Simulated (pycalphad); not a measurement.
Source of the numbers: pycalphad with the COST 507 light-alloy database (1999); pressure 1 atm. The database dates from 1999; later assessments differ in places, in temperatures and in the compounds included. Amounts are mole fractions of atoms.

Give the equilibrium state of Mg-1.572Cu-4.443Al (wt.%) at 770 K.

HCP_A3, fraction 0.983, with 0.02 Cu, 4.0 Al wt.%; LAVES_C15, fraction 0.017, with 57.9 Cu, 21.3 Al wt.%.

Give the equilibrium state of Mg-1.572Cu-4.443Al (wt.%) at 650 K.

HCP_A3, fraction 0.980, with <0.01 Cu, 3.8 Al wt.%; LAVES_C36, fraction 0.020, with 51.6 Cu, 26.5 Al wt.%.

Database names, with the compositions (at.%) that they take in these runs: LAVES_C15: Cu 36 Mg 34 Al 31; LAVES_C36: Al 35-37 Mg 33 Cu 30-32. HCP_A3 is hcp.
